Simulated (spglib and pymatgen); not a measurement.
Space group P-62m (No. 189); a = 6.883 Å, b = 6.883 Å, c = 3.863 Å, α = 90.00°, β = 90.00°, γ = 120.00°

| atom | site | symmetry | x | y | z |
|---|---|---|---|---|---|
| Ho | 3g | m2m | 0.4174 | 0.4174 | 0.5000 |
| Al | 3f | m2m | 0.0000 | 0.2338 | 0.0000 |
| Ni | 2c | -6.. | 0.3333 | 0.6667 | 0.0000 |
| Ni | 1b | -62m | 0.0000 | 0.0000 | 0.5000 |

The cell is strained by +3 % along [100]; perpendicular directions and fractional coordinates are kept.

**Question.** Which space group has the crystal after this change?

**Answer.** Orthorhombic, point group mm2 (order 4, from 12), Pearson symbol oS18. Geometry alone; nothing is said of energy. Sites in one of the equivalent settings:

Space group Amm2 (No. 38); a = 3.8629 Å, b = 11.9217 Å, c = 7.0895 Å, α = β = γ = 90.00°

| atom | site | symmetry | x | y | z |
|---|---|---|---|---|---|
| Ho | 4e | m.. | 0.5000 | 0.2087 | 0.2087 |
| Ho | 2b | mm2 | 0.5000 | 0.5000 | 0.0826 |
| Al | 2a | mm2 | 0.0000 | 0.0000 | 0.2338 |
| Al | 4d | m.. | 0.0000 | 0.3831 | 0.3831 |
| Ni | 4d | m.. | 0.0000 | 0.3333 | 0.0000 |
| Ni | 2b | mm2 | 0.5000 | 0.5000 | 0.5000 |

The structure is the DFT-relaxed one (GGA, GGA+U or r2SCAN) of Materials Project entry mp-2909. Analysis: spglib and pymatgen, 0.01 Å.
